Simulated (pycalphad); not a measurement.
## Effect of Al content in Ta-Al

All values are pycalphad results on the COST 507 light-alloy database (1999) (1 atm), not direct measurements. No gas phase is included, though pure Al would boil below 2646 °C. These are 1990s assessments: newer ones move some temperatures and phases. Phase fractions are per mole of atoms. Diffusion is slow at the low end, where real alloys seldom reach equilibrium.

Problem. One of these alloys has its liquidus at 1979 °C, its solidus at 1656 °C, and holds SIGMA 1.00 at 677 °C. Which?
(A) Ta-55.5Al (at.%)
(B) Ta-18.5Al (at.%)
(C) Ta-37Al (at.%)
(D) Ta-74Al (at.%)

Solution. C, Ta-37Al (at.%). The others: Ta-18.5Al (at.%), liquidus 2646, solidus 1997; Ta-55.5Al (at.%), liquidus 1549, solidus 1547; Ta-74Al (at.%), liquidus 1628, solidus 1553

Database names, with the compositions (at.%) that they take in these runs: SIGMA: Ta 57-73 Al 27-43.
